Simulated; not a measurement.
**AlP in Fm-3m**

Space group Fm-3m (No. 225); a = b = c = 5.001 Å, α = β = γ = 90.00°

```
atom  site  symmetry       x       y       z
----  ----  --------  ------  ------  ------
P       4a      m-3m  0.0000  0.0000  0.0000
Al      4b      m-3m  0.5000  0.5000  0.5000
```

Task: Do the factor-group analysis of the Γ-point phonons.

Result: Point group m-3m, 2 atoms in the primitive cell, 6 modes. Γ = 2T1u. Acoustic: T1u. IR active: T1u. Raman active: none. Silent: none. (Labels as in phonopy's character tables, standard setting.)

Relaxed structure: LDA, not spin-polarised, no dispersion term. This is a model phase: the elements were set into a structure type, and it need not exist. (spglib and pymatgen; tolerance 0.01 Å.)
